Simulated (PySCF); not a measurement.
Gas-phase reaction: 2 SnHCl₃ + SnH₄ = 3 SnHCl + 3 HCl

Computed with PySCF and rigid-rotor harmonic-oscillator thermochemistry at 1 bar. † marks an energy on the PBE0/def2-TZVP geometry and frequencies. MP2 and CCSD(T) freeze the core. All species are closed-shell singlets. Sn: scalar-relativistic def2 core potential, no spin-orbit coupling. SnHCl₃, SnHCl: computed as isolated molecules; such fragments, hydroxides, amides, oligomers or adducts are transient or little studied in the gas. MP2 isn't extrapolated to the basis-set limit; its ΔH°(298 K) is 366.6 kJ in def2-SVP and 328.1 kJ in def2-TZVPP. CCSD(T) isn't extrapolated to the basis-set limit; its ΔH°(298 K) is 317.6 kJ in def2-SVP and 319.7 kJ in def2-TZVPP. The harmonic model lacks anharmonicity and excited electronic states, which grow with temperature; levels with a mode under 35 cm⁻¹ are left out. Soft modes under 120 cm⁻¹ make the harmonic entropy rough for SnHCl₃.

ΔH° and ΔS° at 298 K: BLYP/def2-TZVP† 188 kJ, 462 J/K; CCSD(T)/def2-SVP† 318 kJ, 462 J/K; HF/def2-TZVP† 310 kJ, 462 J/K; MP2/def2-SVP† 367 kJ, 462 J/K; MP2/def2-TZVPP† 328 kJ, 462 J/K.

Question: With the heat capacities included, give log10 K (1 bar) at 600, 1000, 1400, 1600, 2000 K from BLYP/def2-TZVP†, CCSD(T)/def2-SVP†, HF/def2-TZVP†, MP2/def2-SVP†, MP2/def2-TZVPP†.

Answer: 
```json
[
 {"T (K)": "600", "BLYP/def2-TZVP†": "7.6", "CCSD(T)/def2-SVP†": "-3.6", "HF/def2-TZVP†": "-2.9", "MP2/def2-SVP†": "-7.9", "MP2/def2-TZVPP†": "-4.5"},
 {"T (K)": "1000", "BLYP/def2-TZVP†": "13.8", "CCSD(T)/def2-SVP†": "7.1", "HF/def2-TZVP†": "7.5", "MP2/def2-SVP†": "4.5", "MP2/def2-TZVPP†": "6.5"},
 {"T (K)": "1400", "BLYP/def2-TZVP†": "16.3", "CCSD(T)/def2-SVP†": "11.4", "HF/def2-TZVP†": "11.7", "MP2/def2-SVP†": "9.6", "MP2/def2-TZVPP†": "11.0"},
 {"T (K)": "1600", "BLYP/def2-TZVP†": "17.0", "CCSD(T)/def2-SVP†": "12.7", "HF/def2-TZVP†": "13.0", "MP2/def2-SVP†": "11.1", "MP2/def2-TZVPP†": "12.4"},
 {"T (K)": "2000", "BLYP/def2-TZVP†": "17.9", "CCSD(T)/def2-SVP†": "14.5", "HF/def2-TZVP†": "14.7", "MP2/def2-SVP†": "13.2", "MP2/def2-TZVPP†": "14.2"}
]
```
